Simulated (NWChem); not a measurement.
|  | SMILES | formula | geometry optimised at |
|---|---|---|---|
| A | N[Si@@H](O)[SiH2]F | Si2NH6OF | PBE0/def2-SVP |
| B | C=C1C[SiH2]O1 | C3H6OSi | PBE0/def2-SVP |
| C | N[SiH](N)O[SiH3] | Si2N2H8O | B3LYP/6-31G* (spherical d) |
| D | [SiH3]/N=C/OC | C2H7NOSi | PBE0/def2-SVP |

Problem. Rank by dipole moment, lowest first, as NWChem gives it at LC-wPBE (HJS exchange hole, range parameter 0.4 per bohr)/6-31G*. Flexible species stand in one conformer each, which need not be the lowest.

Solution. D (0.98 D), C (1.34 D), A (2.03 D), B (2.31 D)
